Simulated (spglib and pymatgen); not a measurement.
Ca(GeAu)2 in I4/mmm

Space group I4/mmm (No. 139); a = 4.4592 Å, b = 4.4592 Å, c = 10.2964 Å, α = 90.00°, β = 90.00°, γ = 90.00°

```tsv
atom	site	symmetry	x	y	z
Ca	2a	4/mmm	0.0000	0.0000	0.0000
Ge	4e	4mm	0.0000	0.0000	0.3816
Au	4d	-4m2	0.0000	0.5000	0.2500
```

Question: Decompose the zone-centre vibrations into irreducible representations and say which are IR or Raman active.

Answer: Point group 4/mmm, 5 atoms in the primitive cell, 15 modes. Γ = A1g + B1g + 2Eg + 3A2u + 3Eu. Acoustic: A2u + Eu. IR active: 2A2u + 2Eu. Raman active: A1g + B1g + 2Eg. Silent: none. (Labels as in phonopy's character tables, standard setting.)

Coordinates from mp-7883 of the Materials Project (computed, not measured). Worked out with spglib and pymatgen to 0.01 Å.
